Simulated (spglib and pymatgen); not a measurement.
Simulated powder pattern, Cu Kα1, λ = 1.54056 Å (kinematic, ideal powder, no thermal factors, no anomalous dispersion; the 14 strongest lines at most, above 1 %, up to 2θ = 90°):

| 2θ (°) | I/Imax (%) |
|---|---|
| 31.63 | 17 |
| 37.42 | 28 |
| 40.11 | 54 |
| 40.82 | 54 |
| 41.70 | 39 |
| 41.87 | 56 |
| 41.93 | 35 |
| 42.52 | 99 |
| 43.10 | 100 |
| 44.88 | 53 |
| 51.38 | 17 |
| 71.01 | 19 |
| 73.65 | 16 |
| 88.43 | 17 |

Problem. Which structure gives this pattern?
A. VO2, C2/m (No. 12), a = 9.1386 Å, b = 5.9254 Å, c = 4.6186 Å, α = γ = 90.00°, β = 91.02°
B. V6Si5, Ibam (No. 72), a = 7.4475 Å, b = 15.8334 Å, c = 4.8021 Å, α = β = γ = 90.00°
C. V2O5, C2/c (No. 15), a = 12.0512 Å, b = 4.7243 Å, c = 5.3924 Å, α = γ = 90.00°, β = 103.65°
D. VO2, Pnma (No. 62), a = 9.1277 Å, b = 3.0361 Å, c = 4.8136 Å, α = β = γ = 90.00°

Solution. B, V6Si5, Ibam (No. 72), a = 7.4475 Å, b = 15.8334 Å, c = 4.8021 Å, α = β = γ = 90.00°

Other candidates: V2O5, DFT-relaxed, Materials Project mp-542844; VO2, DFT-relaxed, Materials Project mp-20974; VO2, DFT-relaxed, Materials Project mp-1100908.

Structure: Materials Project mp-976, relaxed with DFT. By spglib and pymatgen, symprec 0.01 Å.
